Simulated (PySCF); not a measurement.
Gas-phase reaction: 3 SiCl2 + 2 SiF4 ⇌ 2 SiCl3F + 3 SiF2

Computed with PySCF (xtb for GFN2) and rigid-rotor harmonic-oscillator thermochemistry at 1 bar. † marks an energy on the PBE0/def2-TZVP geometry and frequencies; other levels use their own. CCSD(T) freezes the core. 6-31G* has spherical d functions here. All species are closed-shell singlets. B3LYP is the form with VWN-RPA correlation. CCSD(T) isn't extrapolated to the basis-set limit; its ΔH°(298 K) is 18.9 kJ in def2-SVP and 41.5 kJ in def2-TZVPP. The harmonic model lacks anharmonicity and excited electronic states, which grow with temperature; levels with a mode under 35 cm⁻¹ are left out.

```csv
level,"ΔE electronic, kJ","ΔH°(298 K), kJ","ΔS°(298 K), J/K","ΔG°(1200 K), kJ"
B3LYP/6-31G*,59,56,18,32
CCSD(T)/def2-TZVPP†,46,42,21,14
GFN2-xTB,97,92,13,73
HF/def2-TZVP†,74,70,21,42
PBE0/def2-TZVP,46,42,21,14
```
ΔH° is lowest at CCSD(T)/def2-TZVPP† and highest at GFN2-xTB. No reference value is set beside these.
